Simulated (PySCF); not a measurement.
C4H5ClSi, SMILES C=CC#C[SiH2]Cl.

Geometry optimised at B3LYP-D3(BJ)/def2-SVP. This is a generated structure with no PubChem entry under its InChIKey; it may be hypothetical.

Calculation: SMD-B3LYP/def2-SVP (PySCF).

Solvation free energies are E(SMD) − E(gas) at the gas-phase geometry, for 1 M in both phases. In vacuum the dipole moment is 2.22 D.

Computed solvation free energies in water, tetrahydrofuran, acetonitrile:
| solvent | ΔG(solv) (kcal/mol) | its non-electrostatic (CDS) part | dipole (D) |
|---|---|---|---|
| water | 1.7 | 5.0 | 2.88 |
| tetrahydrofuran | -2.9 | -0.3 | 2.76 |
| acetonitrile | -3.3 | -0.1 | 2.86 |
